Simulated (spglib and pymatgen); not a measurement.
Simulated powder pattern, Cu Kα1, λ = 1.54056 Å (kinematic, ideal powder, no thermal factors, no anomalous dispersion; the 14 strongest lines at most, above 1 %, up to 2θ = 90°):

```json
[
 {"2θ (°)": "30.60", "I/Imax (%)": "20"},
 {"2θ (°)": "30.64", "I/Imax (%)": "45"},
 {"2θ (°)": "35.76", "I/Imax (%)": "32"},
 {"2θ (°)": "35.87", "I/Imax (%)": "17"},
 {"2θ (°)": "41.48", "I/Imax (%)": "18"},
 {"2θ (°)": "41.61", "I/Imax (%)": "32"},
 {"2θ (°)": "42.69", "I/Imax (%)": "100"},
 {"2θ (°)": "42.79", "I/Imax (%)": "49"},
 {"2θ (°)": "46.06", "I/Imax (%)": "37"},
 {"2θ (°)": "59.64", "I/Imax (%)": "14"},
 {"2θ (°)": "63.80", "I/Imax (%)": "17"},
 {"2θ (°)": "69.17", "I/Imax (%)": "22"},
 {"2θ (°)": "75.75", "I/Imax (%)": "15"},
 {"2θ (°)": "82.95", "I/Imax (%)": "13"}
]
```

Task: Which structure gives this pattern?
A) Eu3(GaNi)4, I-43m (No. 217), a = b = c = 7.4194 Å, α = β = γ = 90.00°
B) Eu2(CuNi)5, Pmmm (No. 47), a = 3.9379 Å, b = 5.0027 Å, c = 8.7011 Å, α = β = γ = 90.00°
C) EuSi3Ni, I4mm (No. 107), a = b = 4.1294 Å, c = 9.5754 Å, α = β = γ = 90.00°
D) Eu(NiAs)2, I4/mmm (No. 139), a = b = 4.0874 Å, c = 10.1268 Å, α = β = γ = 90.00°

Result: B, Eu2(CuNi)5, Pmmm (No. 47), a = 3.9379 Å, b = 5.0027 Å, c = 8.7011 Å, α = β = γ = 90.00°

Other candidates: Eu3(GaNi)4, DFT-relaxed, Materials Project mp-636287; Eu(NiAs)2, DFT-relaxed, Materials Project mp-6992; EuSi3Ni, DFT-relaxed, Materials Project mp-1225162.

Coordinates from mp-1225966 of the Materials Project (computed, not measured). By spglib and pymatgen, symprec 0.01 Å.
